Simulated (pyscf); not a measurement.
PySCF, gas phase, ωB97X-D3(BJ)/def2-SVP geometries.

Question: PBE/def2-TZVP puts the barrier of vinyl alcohol (H₂C=CH–OH) + hydroxyl (OH•) → H₂C=CH–O–OH + H atom (H•) (substitution at O; doublet surface; H–O broken, O–O formed) at 60.9 kcal/mol and the reaction energy at +56.8 kcal/mol, from the separated reactants. What do B3LYP-D3(BJ)/def2-TZVP, M06-2X/def2-TZVP, ωB97M-D3(BJ)/def2-TZVP give on the same structures?

Answer: B3LYP-D3(BJ): ΔE‡ = 72.6 kcal/mol, ΔE = +66.7 kcal/mol; M06-2X: ΔE‡ = 79.6 kcal/mol, ΔE = +65.0 kcal/mol; ωB97M-D3(BJ): ΔE‡ = 78.8 kcal/mol, ΔE = +66.0 kcal/mol. PBE's barrier lies under all of them, by 11.7 to 18.7 kcal/mol. Its reaction energy lies under all of them, by 8.2 to 9.9 kcal/mol. On the reactant side the descent ends in a complex, 4.0 kcal/mol under the separated species and 83.2 kcal/mol under the saddle at ωB97X-D3(BJ)/def2-TZVP. The same reactants have a lower exit, to •H₂C–CH₂–O–OH (barrier +73.2 kcal/mol at ωB97M-D3(BJ), against +78.8 kcal/mol here). H₂C=CH–OH lies 10.4 kcal/mol over its isomer H₃C–CH=O, and others may lie lower still (electronic energy, ωB97M-D3(BJ)). H₂C=CH–O–OH lies 95.7 kcal/mol over its isomer H₃C–C(=O)–OH, and others may lie lower still (electronic energy, ωB97M-D3(BJ)). This is the saddle that the search found; another between the same sides may lie lower. The angle at the attacked O is 147°. Left out: the spin-orbit lowering of OH.
